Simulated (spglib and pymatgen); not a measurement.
Space group R-3c, hexagonal axes (No. 167); a = 8.563 Å, b = 8.563 Å, c = 22.359 Å, α = 90.00°, β = 90.00°, γ = 120.00°

```tsv
atom	site	symmetry	x	y	z
Sr	12c	3.	0.0000	0.0000	0.0897
Ga	18e	.2	0.1965	0.1965	0.7500
Au	36f	1	0.3503	0.0402	0.0152
```

Q: List the spots of the zero-order Laue zone for the beam along [101].

A: one of each Friedel pair, out to 0.49 1/Å (kinematic intensities, thin crystal, no double diffraction; above 0.5 % of the strongest):

| hkl | g (1/Å) | d (Å) | I (%) |
|---|---|---|---|
| 2 -2 -2 | 0.284 | 3.519 | 3.5 |
| 1 2 -1 | 0.360 | 2.781 | 1.5 |
| 2 1 -2 | 0.368 | 2.719 | 7.6 |
| 030 | 0.405 | 2.472 | 100 |
| 1 -4 -1 | 0.488 | 2.048 | 13 |

The structure is the DFT-relaxed one (GGA, GGA+U or r2SCAN) of Materials Project entry mp-1191197. Worked out with spglib and pymatgen to 0.01 Å.
